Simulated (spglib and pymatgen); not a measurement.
## La(CoP)2: one structure

A powder of La(CoP)2 is tetragonal.

Simulated powder pattern, Cu Kα, λ = 1.54184 Å (kinematic, ideal powder, no thermal factors, no anomalous dispersion; the 18 strongest lines at most, above 1 %, up to 2θ = 90°):

```
2θ (°)  I/Imax (%)
------  ----------
24.78           46
32.52           27
33.34          5.8
33.95           83
37.23          100
47.72           15
47.87           42
54.64           11
59.07           19
59.98           31
61.14           36
68.10          5.3
69.91          9.8
70.03           13
79.35          7.7
80.15          6.8
82.08           19
87.49           11
```

Q: What lattice and cell parameters give these lines?

A: Centring I, a = b = 3.800 Å, c = 11.014 Å, α = β = γ = 90.00°. Lines: 24.78° (101), 32.52° (004), 33.34° (110), 33.95° (103), 37.23° (112), 47.72° (105), 47.87° (200), 54.64° (211), 59.07° (204), 59.98° (213), 61.14° (116), 68.10° (008), 69.91° (215), 70.03° (220), 79.35° (224), 80.15° (303), 82.08° (312), 87.49° (208). The structure behind the pattern has space group I4/mmm (No. 139); the lines alone need not fix it.

Coordinates from mp-4402 of the Materials Project (computed, not measured). Analysis: spglib and pymatgen, 0.01 Å.
